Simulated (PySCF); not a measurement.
Input for PySCF: R-MP2/6-31G* on C2H6GeO (SMILES C=[CH][GeH2][OH]), a point of a torsion scan.

```python
from pyscf import gto, scf, dft, mp
from pyscf.data.elements import chemcore

mol = gto.M(
    atom='''
    C     1.81931745   -0.03344716    0.09150730
    C     0.62342165    0.02252811   -0.47070071
    Ge   -1.03887305    0.36288203    0.48062803
    O    -2.15137430   -0.78120997   -0.23488219
    H     1.95378951    0.12826336    1.14975675
    H     2.71560226   -0.24161651   -0.47412245
    H     0.52596604   -0.15067596   -1.53529937
    H    -1.61832354    1.74753372    0.27186156
    H    -0.95137192    0.10502722    1.96906425
    H    -3.04986896   -0.79268613    0.08616012
    ''',
    basis='6-31g*',
    cart=True,
    charge=0, spin=0, verbose=3, max_memory=1800)
mf = scf.RHF(mol)
mf.conv_tol = 1e-8
mf.max_cycle = 100
mf.kernel()
if not mf.converged:
    mf = mf.newton().run(mf.mo_coeff, mf.mo_occ)
pt = mp.MP2(mf, frozen=chemcore(mol)).run()
```

Output:

```
converged SCF energy = -2229.14576277647
E(RMP2) = -2229.8309421321  E_corr = -0.685179355622424
E(SCS-RMP2) = -2229.80410319336  E_corr = -0.658340416883869
```

The calculation finished and met its thresholds.

Cost: very roughly 2.5 core-seconds.
